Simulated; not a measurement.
Bond stretch in AsH (cation, charge +1), lowest doublet found (which spin is the ground state isn't settled by this scan).

Levels: CASSCF(5,5)/aug-cc-pVTZ.

The active space was taken from AVAS on the full valence shells. The lowest solution found at each distance is kept, so the active orbitals can change their character along the curve. Natural occupation numbers of the active orbitals:

```csv
R / Å,occupations
1.08,1.99 1.94 1.00 0.06 0.01
1.17,1.99 1.94 1.00 0.05 0.01
1.24,1.99 1.94 1.00 0.05 0.02
1.32,1.99 1.94 1.00 0.05 0.02
1.36,1.99 1.94 1.00 0.05 0.02
1.42,1.98 1.94 1.00 0.05 0.02
1.46,1.98 1.94 1.00 0.05 0.03
1.53,1.98 1.94 1.00 0.05 0.03
1.57,1.98 1.94 1.00 0.05 0.04
1.62,1.98 1.94 1.00 0.05 0.04
1.71,1.97 1.93 1.00 0.05 0.05
1.79,1.97 1.92 1.00 0.06 0.04
1.90,1.97 1.91 1.00 0.08 0.04
2.04,1.97 1.88 1.00 0.12 0.04
2.17,1.97 1.84 1.00 0.16 0.04
2.38,1.97 1.75 1.00 0.25 0.04
2.64,1.97 1.60 1.00 0.39 0.04
2.97,1.97 1.41 1.00 0.59 0.03
3.33,1.97 1.24 1.00 0.75 0.03
```

The scan ran from 1.08 to 5.05 Å; beyond the distances shown full CI changes its symmetry label.
